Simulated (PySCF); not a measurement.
Gas-phase reaction: 2 F + 2 GeI₂ → GeI₄ + GeF₂

Method: PySCF energies (xtb for GFN2) plus ideal-gas RRHO corrections (1 bar). † marks an energy on the PBE0/def2-TZVP geometry and frequencies; other levels use their own. Open shells (unrestricted): F (multiplicity 2, electronic degeneracy 6); the rest are closed-shell singlets. GFN2 has no spin-polarisation term. Spin-orbit splitting is ignored; it lowers the true energy and changes the entropy of F. I: scalar-relativistic def2 core potential, no spin-orbit coupling. Ge: all electrons, no relativistic terms. The harmonic model lacks anharmonicity and excited electronic states, which grow with temperature; levels with a mode under 35 cm⁻¹ are left out. Soft modes under 120 cm⁻¹ make the harmonic entropy rough for GeI₂, GeI₄.

ΔH° and ΔS° at 298 K: BLYP/def2-TZVP† -810 kJ, -289 J/K; GFN2-xTB -771 kJ, -275 J/K; HF/def2-TZVP† -592 kJ, -289 J/K.

Task: With the heat capacities included, give log10 K (1 bar) at 500, 800, 1000, 1400, 1800 K from BLYP/def2-TZVP†, GFN2-xTB, HF/def2-TZVP†.

Result: 
```tsv
T (K)	BLYP/def2-TZVP†	GFN2-xTB	HF/def2-TZVP†
500	69.6	66.2	46.8
800	37.9	36.1	23.6
1000	27.3	26.1	15.9
1400	15.3	14.7	7.1
1800	8.6	8.3	2.3
```
